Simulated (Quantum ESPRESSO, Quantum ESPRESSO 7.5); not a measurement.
# TlSrF3 (cubic perovskite type): gap and tunnelling decay against the lattice constant

Wanted: energy, gap and decay constants of TlSrF3 (cubic perovskite type) over a range of lattice constants.

Method: plane-wave DFT, PBE, GBRV ultrasoft pseudopotentials, in Quantum ESPRESSO 7.5.

The structure was built from a prototype and need not be the compound's stable phase.

**1. The structure**

It takes space group Pm-3m (No. 221, cubic). The conventional cell has a = 4.500 Å, b = 4.500 Å, c = 4.500 Å, α = 90.00°, β = 90.00°, γ = 90.00°. Tl has 12 F at 3.18 Å nearest. Nearest to F lie 2 Sr at 2.25 Å. Sr has 6 F at 2.25 Å nearest. Farther neighbours and most contacts between anions are not listed.

**2. Self-consistent run, a = 4.5 Å**

pwcond needs a cell whose third axis lies along the current and stands perpendicular to the other two.

Input file a0.scf.in:

```
&control
  prefix = 'a0.scf'
  outdir = './out'
  pseudo_dir = './pseudo'
  calculation = 'scf'
  tprnfor = .true.
/
&system
  ibrav = 0
  nat = 5
  ntyp = 3
  ecutwfc = 40
  ecutrho = 200
  occupations = 'fixed'
  nbnd = 26
/
&electrons
  conv_thr = 1e-09
  mixing_beta = 0.6
  electron_maxstep = 120
/
ATOMIC_SPECIES
  Tl  204.3800  tl_pbe_v1.2.uspp.F.UPF
  F   18.9984  f_pbe_v1.4.uspp.F.UPF
  Sr  87.6200  sr_pbe_v1.uspp.F.UPF
CELL_PARAMETERS angstrom
  4.50000000000000 0.00000000000000 0.00000000000000
  0.00000000000000 4.50000000000000 0.00000000000000
  0.00000000000000 0.00000000000000 4.50000000000000
ATOMIC_POSITIONS crystal
  Tl  0.000000000000 0.000000000000 0.000000000000
  F   0.500000000000 0.500000000000 0.000000000000
  Sr  0.500000000000 0.500000000000 0.500000000000
  F   0.500000000000 0.000000000000 0.500000000000
  F   0.000000000000 0.500000000000 0.500000000000
K_POINTS automatic
  6 6 6 0 0 0
```

Started as:

```sh
OMP_NUM_THREADS=1 mpirun -n 4 pw.x -nk 4 -in a0.scf.in > a0.scf.out
```

What it wrote:

```text
Program PWSCF v.7.5 starts
[citation notice left out]

     Parallel version (MPI & OpenMP), running on       4 processor cores
     Number of MPI processes:                 4
     Threads/MPI process:                     1

     MPI processes distributed on     1 nodes
[...]
Current dimensions of program PWSCF are:
     Max number of different atomic species (ntypx) = 10
     Max number of k-points (npk) =  40000
     Max angular momentum in pseudopotentials (lmaxx) =  4
     Message from routine setup:
     using ibrav=0 with symmetry is DISCOURAGED, use correct ibrav instead

     K-points division:     npool     =       4
     Subspace diagonalization in iterative solution of the eigenvalue problem:
     a serial algorithm will be used

     G-vector sticks info
     --------------------
     sticks:   dense  smooth     PW     G-vecs:    dense   smooth      PW
     Sum        1153     933    277                29423    21079    3431

     Using Slab Decomposition

     bravais-lattice index     =            0
     lattice parameter (alat)  =       8.5038  a.u.
     unit-cell volume          =     614.9420 (a.u.)^3
     number of atoms/cell      =            5
     number of atomic types    =            3
     number of electrons       =        44.00
     number of Kohn-Sham states=           26
     kinetic-energy cutoff     =      40.0000  Ry
     charge density cutoff     =     200.0000  Ry
     scf convergence threshold =      1.0E-09
     mixing beta               =       0.6000
     number of iterations used =            8  plain     mixing
     Exchange-correlation= SLA  PW   PBE  PBE
                           (   1   4   3   4   0   0   0)

     celldm(1)=   8.503768  celldm(2)=   0.000000  celldm(3)=   0.000000
     celldm(4)=   0.000000  celldm(5)=   0.000000  celldm(6)=   0.000000

     crystal axes: (cart. coord. in units of alat)
               a(1) = (   1.000000   0.000000   0.000000 )
               a(2) = (   0.000000   1.000000   0.000000 )
               a(3) = (   0.000000   0.000000   1.000000 )

     reciprocal axes: (cart. coord. in units 2 pi/alat)
               b(1) = (  1.000000  0.000000  0.000000 )
               b(2) = (  0.000000  1.000000  0.000000 )
               b(3) = (  0.000000  0.000000  1.000000 )

     PseudoPot. # 1 for Tl read from file:
     ./pseudo/tl_pbe_v1.2.uspp.F.UPF
     Pseudo is Ultrasoft + core correction, Zval = 13.0
     Generated by new atomic code, or converted to UPF format
     Using radial grid of  899 points,  6 beta functions with:
                l(1) =   0
                l(2) =   0
                l(3) =   1
                l(4) =   1
                l(5) =   2
                l(6) =   2
     Q(r) pseudized with  6 coefficients,  rinner =    1.100   1.100   1.100
                                                       1.100   1.100

     PseudoPot. # 2 for F  read from file:
     ./pseudo/f_pbe_v1.4.uspp.F.UPF
     Pseudo is Ultrasoft, Zval =  7.0
     Generated by new atomic code, or converted to UPF format
     Using radial grid of  799 points,  4 beta functions with:
                l(1) =   0
                l(2) =   0
                l(3) =   1
                l(4) =   1
     Q(r) pseudized with  8 coefficients,  rinner =    0.950   0.950   0.950

     PseudoPot. # 3 for Sr read from file:
     ./pseudo/sr_pbe_v1.uspp.F.UPF
     Pseudo is Ultrasoft + core correction, Zval = 10.0
     Generated by new atomic code, or converted to UPF format
     Using radial grid of  883 points,  6 beta functions with:
                l(1) =   0
                l(2) =   0
                l(3) =   1
                l(4) =   1
                l(5) =   2
                l(6) =   2
     Q(r) pseudized with  6 coefficients,  rinner =    1.400   1.400   1.400
                                                       1.400   1.400

     atomic species   valence    mass     pseudopotential
     Tl               13.00   204.38000     Tl( 1.00)
     F                 7.00    18.99840     F ( 1.00)
     Sr               10.00    87.62000     Sr( 1.00)

     48 Sym. Ops., with inversion, found

   Cartesian axes

     site n.     atom                  positions (alat units)
         1        Tl     tau(   1) = (   0.0000000   0.0000000   0.0000000  )
         2        F      tau(   2) = (   0.5000000   0.5000000   0.0000000  )
         3        Sr     tau(   3) = (   0.5000000   0.5000000   0.5000000  )
         4        F      tau(   4) = (   0.5000000   0.0000000   0.5000000  )
         5        F      tau(   5) = (   0.0000000   0.5000000   0.5000000  )

     number of k points=    20
                       cart. coord. in units 2pi/alat
        k(    1) = (   0.0000000   0.0000000   0.0000000), wk =   0.0092593
        k(    2) = (   0.0000000   0.0000000   0.1666667), wk =   0.0555556
        k(    3) = (   0.0000000   0.0000000   0.3333333), wk =   0.0555556
        k(    4) = (   0.0000000   0.0000000  -0.5000000), wk =   0.0277778
        k(    5) = (   0.0000000   0.1666667   0.1666667), wk =   0.1111111
        k(    6) = (   0.0000000   0.1666667   0.3333333), wk =   0.2222222
        k(    7) = (   0.0000000   0.1666667  -0.5000000), wk =   0.1111111
        k(    8) = (   0.0000000   0.3333333   0.3333333), wk =   0.1111111
        k(    9) = (   0.0000000   0.3333333  -0.5000000), wk =   0.1111111
        k(   10) = (   0.0000000  -0.5000000  -0.5000000), wk =   0.0277778
[...]
k(   20) = (  -0.5000000  -0.5000000  -0.5000000), wk =   0.0092593

     Dense  grid:    29423 G-vectors     FFT dimensions: (  40,  40,  40)

     Smooth grid:    21079 G-vectors     FFT dimensions: (  36,  36,  36)

     Estimated max dynamical RAM per process >      52.32 MB

     Estimated total dynamical RAM >     187.74 MB

     Check: negative core charge=   -0.000007

     Initial potential from superposition of free atoms

     starting charge      43.9615, renormalised to      44.0000

     negative rho (up, down):  1.136E-01 0.000E+00
     Starting wfcs are   34 randomized atomic wfcs

     total cpu time spent up to now is        1.1 secs

     per-process dynamical memory:    47.7 Mb

     Self-consistent Calculation

     iteration #  1     ecut=    40.00 Ry     beta= 0.60
     Davidson diagonalization with overlap
     ethr =  1.00E-02,  avg # of iterations =  2.0

     negative rho (up, down):  1.151E-01 0.000E+00

     total cpu time spent up to now is        1.4 secs

     total energy              =    -361.13769983 Ry
     estimated scf accuracy    <       0.95586982 Ry

     iteration #  2     ecut=    40.00 Ry     beta= 0.60
[...]
negative rho (up, down):  1.157E-01 0.000E+00

[...]
total energy              =    -361.40221977 Ry
     estimated scf accuracy    <       0.67208526 Ry

     iteration #  3     ecut=    40.00 Ry     beta= 0.60
[...]
negative rho (up, down):  1.161E-01 0.000E+00

[...]
total energy              =    -361.53210123 Ry
     estimated scf accuracy    <       0.00998190 Ry

     iteration #  4     ecut=    40.00 Ry     beta= 0.60
[...]
negative rho (up, down):  1.156E-01 0.000E+00

[...]
total energy              =    -361.53559164 Ry
     estimated scf accuracy    <       0.00116044 Ry

     iteration #  5     ecut=    40.00 Ry     beta= 0.60
[...]
negative rho (up, down):  1.153E-01 0.000E+00

[...]
total energy              =    -361.53563802 Ry
     estimated scf accuracy    <       0.00014758 Ry

     iteration #  6     ecut=    40.00 Ry     beta= 0.60
[...]
negative rho (up, down):  1.153E-01 0.000E+00

[...]
total energy              =    -361.53568442 Ry
     estimated scf accuracy    <       0.00002736 Ry

     iteration #  7     ecut=    40.00 Ry     beta= 0.60
[...]
negative rho (up, down):  1.153E-01 0.000E+00

[...]
total energy              =    -361.53569104 Ry
     estimated scf accuracy    <       0.00000062 Ry

     iteration #  8     ecut=    40.00 Ry     beta= 0.60
[...]
negative rho (up, down):  1.153E-01 0.000E+00

[...]
total energy              =    -361.53569153 Ry
     estimated scf accuracy    <       0.00000019 Ry

     iteration #  9     ecut=    40.00 Ry     beta= 0.60
[...]
negative rho (up, down):  1.153E-01 0.000E+00

[...]
total energy              =    -361.53569159 Ry
     estimated scf accuracy    <       0.00000004 Ry

     iteration # 10     ecut=    40.00 Ry     beta= 0.60
[...]
negative rho (up, down):  1.153E-01 0.000E+00

[...]
End of self-consistent calculation

          k = 0.0000 0.0000 0.0000 (  2601 PWs)   bands (ev):

   -25.4915 -15.7931 -15.7931 -15.6776  -8.0287  -8.0287  -8.0287  -4.5372
    -4.5372  -4.5018  -4.5018  -4.5018   1.2509   2.6302   2.6302   2.6302
     2.8949   2.8949   2.8949   3.7172   3.7172   3.7172  11.6026  11.6026
    11.6026  13.6453

          k = 0.0000 0.0000 0.1667 (  2629 PWs)   bands (ev):

   -25.4842 -15.8560 -15.7923 -15.6992  -8.0240  -8.0240  -7.7797  -4.5419
    -4.5270  -4.5064  -4.5064  -4.5015   1.0594   2.6247   2.6247   2.8729
     2.8729   2.8836   2.9522   3.2938   3.7184   3.7184  10.4728  11.4134
    11.4134  13.6739

          k = 0.0000 0.0000 0.3333 (  2621 PWs)   bands (ev):

   -25.4695 -16.0064 -15.7908 -15.7092  -8.0147  -8.0147  -7.2559  -4.5507
    -4.5147  -4.5147  -4.5054  -4.5006   0.8036   2.3901   2.5785   2.5785
     2.8615   2.8676   2.8676   3.6101   3.7213   3.7213   9.0005  11.1414
    11.1414  13.7337

          k = 0.0000 0.0000-0.5000 (  2666 PWs)   bands (ev):

   -25.4621 -16.0820 -15.7901 -15.7101  -8.0100  -8.0100  -6.9762  -4.5555
    -4.5193  -4.5193  -4.5007  -4.4952   0.7117   1.9495   2.5424   2.5424
     2.8503   2.8790   2.8790   3.7227   3.7227   3.9444   8.3623  11.0326
    11.0326  13.7649

          k = 0.0000 0.1667 0.1667 (  2630 PWs)   bands (ev):

   -25.4769 -15.8677 -15.8373 -15.7263  -8.0190  -7.7754  -7.7743  -4.5387
    -4.5238  -4.5085  -4.5082  -4.5046   0.9332   2.6337   2.6489   2.7447
     2.8394   2.9586   3.1420   3.2549   3.3586   3.7195  10.2588  10.7504
    11.3004  13.8384

          k = 0.0000 0.1667 0.3333 (  2638 PWs)   bands (ev):

   -25.4622 -16.0052 -15.8483 -15.7369  -8.0089  -7.7651  -7.2504  -4.5438
    -4.5168  -4.5138  -4.5068  -4.5042   0.7354   2.3902   2.5532   2.6093
     2.7636   2.8178   3.0039   3.2710   3.6565   3.7218   9.1589  10.5831
    11.1178  13.9182

[...]
highest occupied, lowest unoccupied level (ev):     3.9444    8.3623

!    total energy              =    -361.53569159 Ry
     estimated scf accuracy    <          9.0E-10 Ry

     The total energy is the sum of the following terms:
     one-electron contribution =    -111.44150645 Ry
     hartree contribution      =      84.34416423 Ry
     xc contribution           =    -108.84084279 Ry
     ewald contribution        =    -225.59750659 Ry

     convergence has been achieved in  10 iterations

     negative rho (up, down):  1.153E-01 0.000E+00

     Forces acting on atoms (cartesian axes, Ry/au):

     atom    1 type  1   force =     0.00000000    0.00000000    0.00000000
     atom    2 type  2   force =     0.00000000    0.00000000    0.00000000
     atom    3 type  3   force =     0.00000000    0.00000000    0.00000000
     atom    4 type  2   force =     0.00000000    0.00000000    0.00000000
     atom    5 type  2   force =     0.00000000    0.00000000    0.00000000

     Total force =     0.000000     Total SCF correction =     0.000000

[...]
=------------------------------------------------------------------------------=
   JOB DONE.
=------------------------------------------------------------------------------=
```

Elapsed: 5 s, on 4 MPI ranks of Intel Xeon 6975P-C (Granite Rapids), shared host; peak memory 0.4 GiB.

Read from the output:

| Quantity | Value |
| --- | --- |
| free energy | -4918.9437 eV |
| valence top, on the run's zero | 3.944 eV |
| conduction bottom, on the run's zero | 8.362 eV |
| gap by band count | 4.418 eV |

(Continued in part 2 of 4.)

[Logs are printed without paths, hosts, clocks, repeated set-up lines and the standing remarks that a program may print on its own settings, such as how far it seeks lower states.]

[Hosts, paths, dates, database ids (printed as entryN), source tags and the programs' standing remarks are cut or masked in the printed files.]

[Maps of the electrostatic potential energy from the unnamed code leave out the sawtooth potential of an applied field or a dipole correction, so their vacuum need not be flat; planar profiles and work functions include it.]
